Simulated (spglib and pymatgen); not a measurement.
## Er6Al7Cu16 in Fm-3m

Space group Fm-3m (No. 225); a = 12.2298 Å, b = 12.2298 Å, c = 12.2298 Å, α = 90.00°, β = 90.00°, γ = 90.00°

| atom | site | symmetry | x | y | z |
|---|---|---|---|---|---|
| Er | 24e | 4m.m | 0.0000 | 0.0000 | 0.2874 |
| Al | 4a | m-3m | 0.0000 | 0.0000 | 0.0000 |
| Al | 24d | m.mm | 0.0000 | 0.2500 | 0.2500 |
| Cu | 32f | .3m | 0.1221 | 0.1221 | 0.1221 |
| Cu | 32f | .3m | 0.3274 | 0.3274 | 0.3274 |

How many optical modes are there at Γ, of which symmetry, and which show in IR and Raman spectra?

Point group m-3m, 29 atoms in the primitive cell, 87 modes. Γ = 3A1g + 3Eg + 3T1g + 5T2g + 3A2u + 3Eu + 10T1u + 5T2u. Acoustic: T1u. IR active: 9T1u. Raman active: 3A1g + 3Eg + 5T2g. Silent: 3T1g + 3A2u + 3Eu + 5T2u. (Labels as in phonopy's character tables, standard setting.)

State what symmetry allows for the dielectric, piezoelectric and elastic tensors.


* **Point group**: m-3m
* **Centre of inversion**: yes
* **Chiral (Sohncke) group**: no
* **Spontaneous polarisation**: forbidden
* **Dielectric tensor**: 1 independent; non-zero ε11, ε22, ε33
* **Piezoelectric tensor**: all zero
* **Elastic tensor**: 3 independent; non-zero C11, C12, C13, C22, C23, C33, C44, C55, C66

(Cartesian frame: a along x, b in the xy plane; Voigt indices.)

Structure: Materials Project mp-1193693, relaxed with DFT. Analysis: spglib and pymatgen, 0.01 Å.
